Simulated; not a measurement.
Input file for the program: R-CCSD(T)/cc-pV(D+d)Z on C2H2Cl2 (SMILES Cl/C=C\Cl). Files ending in .json are basis or fitting sets from the Basis Set Exchange.

Input for the program:
```yaml
crystal:
  periodic: [false, false, false]
  atoms:
    - {symbol: Cl, position_ang: [1.72492322, 1.14266999, 0.05110963]}
    - {symbol: C, position_ang: [0.65085408, -0.20103497, 0.01348658]}
    - {symbol: C, position_ang: [-0.67089016, -0.11759753, -0.01687750]}
    - {symbol: Cl, position_ang: [-1.56814780, 1.35054747, -0.02454313]}
    - {symbol: H, position_ang: [1.14071519, -1.16361711, 0.01618772]}
    - {symbol: H, position_ang: [-1.27745451, -1.01096786, -0.03936330]}
basis:
  gaussian:
    orbitals: cc-pV_D+d_Z.json
magnetization: {spin_polarized: false}
correlation: {method: ccsd_t, electrons: outside_noble_gas}
scf: {lower_state_search: off}
```

The head of its log:

```
WARN dft: RAYON_NUM_THREADS=6 ignored (pool sized by the plan → 6); use --threads N
Functional definition: HF
these checks for a lower state are left out or cut short: stability, starts, cluster_reference, orbital_swaps, neighbouring_geometries, increment
integrals: 0.08 GiB planned
830 factors; integrals over basis functions are off by at most 1.1e-3 eV
mean field: 0.21 GiB planned
mean field evaluation 1: about -27098.1375 eV, gradient 1.7e1 eV
mean field evaluation 2: about -27098.2770 eV, gradient 1.7e1 eV
mean field evaluation 4: about -27099.3611 eV, gradient 2.3e0 eV
mean field evaluation 8: about -27099.3794 eV, gradient 1.9e-1 eV
mean field -27099.37970227 eV, -995.8838354393 hartree, gradient 1.8e-6 eV, S^2 0.000000; 0 other end points of the search recorded, 0 dependent functions left out
12 core orbitals not correlated
reference -27099.37970227 eV, -995.8838354393 hartree; 12, 12 occupied and 60, 60 virtual orbitals, 830 factors
```

Question: Predict the final total energy.

Answer: -996.4860 hartree (reference determinant -995.8838, T1 diagnostic 0.010).
